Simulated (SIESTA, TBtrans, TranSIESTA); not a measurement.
# TZP against a PBE, DZP reference: molecules between atomic chains

How far does the conductance move between the reference level (PBE, DZP, open boundaries) and TZP, and what does the change save or cost?

**Method.** SIESTA 5.4.2 with TranSIESTA and TBtrans: numerical atomic orbitals, PseudoDojo norm-conserving files converted to PSML, energy shift 0.01 Ry unless named, half-infinite leads by self-energies, 300 K. The conductance is the thermal mean of T(E) in units of G0 = 2e²/h for one cell. Reference: PBE, DZP, open boundaries. Compared level: three orbitals a valence shell with polarisation. Both levels of a row ran on one geometry, relaxed or as built as listed.

What came out:

```
row                                       junction  relaxed  channels of the lead, reference  G (G0), reference  G (G0), TZP  ratio  r.m.s. difference of T(E), ±0.6 eV  core-min, reference  core-min, TZP
  1  methylbenzenedithiolate between two Pd chains       no                             4.00              0.843        0.842  0.999                              0.0089                  3.2            4.0
  2         ethenedithiolate between two Al chains      yes                             2.00              0.188        0.186  0.990                               0.014                  1.9            2.4
  3        1,2-ethanediamine between two Au chains      yes                             1.00             0.0402       0.0428   1.07                              0.0020                  1.7            2.1
  4       fluorenedithiolate between two Al chains   partly                             2.00             0.0111       0.0109  0.982                              0.0027                  3.0            3.8
  5        stilbenedithiolate between two C chains       no                             2.00            0.00987      0.00977  0.990                               0.035                  2.4            3.4
```

What this shows: 5 of the 5 junctions come within 10 % of PBE with DZP, and 5 within a factor of 2. The geometric mean of the ratios, exp of the mean of their logarithms, is exp(0.005) = 1.00; ratios over 1.02: 1, under 0.98: 0; without the row that departs most the mean is 0.990. The largest departure in the logarithm is row 3 (1,2-ethanediamine between two Au chains), a ratio of 1.07. The cost is 1.2 to 1.4 times that of the reference, 1.2 at the median. DZP stays within 10 % of it on these junctions.

What the numbers leave out: DZP is a reference here, not the truth: the basis is incomplete, most of all across vacuum, semilocal functionals misplace levels, and spin-orbit coupling is left out. No row is spin-polarised, though low-coordinated Pd can carry moments. Times come from shared hosts. Of the 296 sessions of this class, the number left out whole is 172, for an early edition of the runs, faulty files, no convergence, a gapped lead or one at a band edge, G over 15 % from T(E_F), a Fermi level near vacuum, forces over 9 eV/Å or a relaxation far from its end, over 0.1 electron out of balance, couplings past the next layer or a poor join to the electrodes, a rerun that disagreed, or no guest. 89 sessions, partly the same, have records that are kept apart from joined tables.

Wall times in the study that this comes from, which may hold more runs than are used here (PBE), on shared hosts:

| program | run | formula | atoms | k-mesh | basis | transverse mesh | hardware | runs | wall time |
| --- | --- | --- | --- | --- | --- | --- | --- | --- | --- |
| SIESTA | SCF | Pd; Al | 3 to 4 | 1×1×2 | DZP; TZP | 1×1 | 4 MPI ranks of Arm Neoverse V2 | 6 | 3.7 to 6.2 s each |
| TranSIESTA | SCF | H6Pd10C7S2; Al6HCS; Al12H8C13S2 | 18 to 35 | 1×1×2 | DZP; TZP | 1×1 | 4 MPI ranks of Arm Neoverse V2 | 6 | 24 to 51 s each |
| TBtrans | transmission | H6Pd10C7S2; Al6HCS; Al12H8C13S2 | 18 to 35 | 1×1×2 | DZP; TZP | 1×1 | 4 MPI ranks of Arm Neoverse V2 | 6 | 1.3 to 3.1 s each |
| SIESTA | relaxation | Al6HCS | 18 | 1×1×3 | DZP | – | 4 MPI ranks of Arm Neoverse V2 | 1 | 3.3 min |
| SIESTA | relaxation | H4Au5CN | 22 | 1×1×3 | DZP | – | 4 MPI ranks of Intel Xeon 6975P-C (Granite Rapids) | 1 | 2.1 min |
| SIESTA | SCF | Au | 3 | 1×1×2 | DZP; TZP | 1×1 | 4 MPI ranks of Intel Xeon 6975P-C (Granite Rapids) | 2 | 4.8 to 6.5 s each |
| TranSIESTA | SCF | H4Au5CN | 22 | 1×1×2 | DZP; TZP | 1×1 | 4 MPI ranks of Intel Xeon 6975P-C (Granite Rapids) | 2 | 19 to 23 s each |
| TBtrans | transmission | H4Au5CN | 22 | 1×1×2 | DZP; TZP | 1×1 | 4 MPI ranks of Intel Xeon 6975P-C (Granite Rapids) | 2 | 1.7 to 2 s each |
| SIESTA | SCF | C | 6 | 1×1×2 | DZP; TZP | 1×1 | 2 MPI ranks of Arm Neoverse V1 | 2 | 4.8 to 6 s each |
| TranSIESTA | SCF | H5C15S | 42 | 1×1×2 | DZP; TZP | 1×1 | 2 MPI ranks of Arm Neoverse V1 | 2 | 61 to 84 s each |
| TBtrans | transmission | H5C15S | 42 | 1×1×2 | DZP; TZP | 1×1 | 2 MPI ranks of Arm Neoverse V1 | 2 | 6.7 to 13 s each |

Each time is that of one step. Some steps read the files of earlier runs, which need not all be listed here.

[Logs are printed without paths, hosts, clocks, repeated set-up lines and the standing remarks that a program may print on its own settings, such as how far it seeks lower states.]
